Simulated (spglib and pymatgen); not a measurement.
## GdIn: a form to analyse

The cell below is in an arbitrary setting: basis, origin, orientation and order of atoms are not standard.

```cif
data_GdIn
_chemical_formula_sum 'Gd1 In1'
_space_group_name_H-M_alt 'P 1'
_space_group_IT_number 1
_cell_length_a 3.83809
_cell_length_b 6.57572
_cell_length_c 3.83809
_cell_angle_alpha 125.709
_cell_angle_beta 90.000
_cell_angle_gamma 125.709
loop_
_space_group_symop_operation_xyz
  'x, y, z'
loop_
_atom_site_label
_atom_site_type_symbol
_atom_site_fract_x
_atom_site_fract_y
_atom_site_fract_z
_atom_site_occupancy
Gd1 Gd 0.28735 0.11072 0.98469 1
In1 In 0.28735 0.61072 0.98469 1
```

**Question.** Find the space group, the conventional cell and the occupied Wyckoff positions.

**Answer.** Tetragonal, point group 4/mmm, Pearson symbol tP2; the primitive cell holds 2 atoms. Sites, in one of the equivalent choices of origin:

Space group P4/mmm (No. 123); a = b = 3.8381 Å, c = 3.7119 Å, α = β = γ = 90.00°

```json
[
 {"atom": "Gd", "site": "1a", "symmetry": "4/mmm", "x": "0.0000", "y": "0.0000", "z": "0.0000"},
 {"atom": "In", "site": "1d", "symmetry": "4/mmm", "x": "0.5000", "y": "0.5000", "z": "0.5000"}
]
```

Coordinates from mp-19819 of the Materials Project (computed, not measured). Worked out with spglib and pymatgen to 0.01 Å.
